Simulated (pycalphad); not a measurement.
Computed with pycalphad from the COST 507 light-alloy database (1999), at 1 atm. These are 1990s assessments: newer ones move some temperatures and phases. Kinetics are ignored, which matters at the lower temperatures.

## Al-92.99Mn (wt.%): equilibrium cooling sequence

```csv
T (°C),phases above,phases below
1305.9,LIQUID,BCC_A2 + LIQUID
1304.3,BCC_A2 + LIQUID,BCC_A2
1046.7,BCC_A2,BCC_A2 + CUB_A13
1044.7,BCC_A2 + CUB_A13,CUB_A13
270.7,CUB_A13,CBCC_A12 + CUB_A13
```

Changes were sought between steps of 40 K, so a narrower field can be missed.

BCC_A2 is bcc; CBCC_A12 is α-Mn; CUB_A13 is β-Mn.
